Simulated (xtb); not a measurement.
xtb input:

```bash
xtb mol.xyz --gfn 2 --sp --chrg 2 --uhf 0
```
mol.xyz:
```
4

N     -0.00000000     0.00000000    -0.00000000
H      1.02518092    -0.02305353    -0.01265764
H     -0.49240386     0.89923605     0.02450653
H     -0.53277706    -0.87618252    -0.01184889
```

Q: What final total energy does it print?

A: -2.81873 Eh (GFN2-xTB).

This state (charge 2, singlet) is run at the relaxed geometry of the species with charge 1 and multiplicity 2.
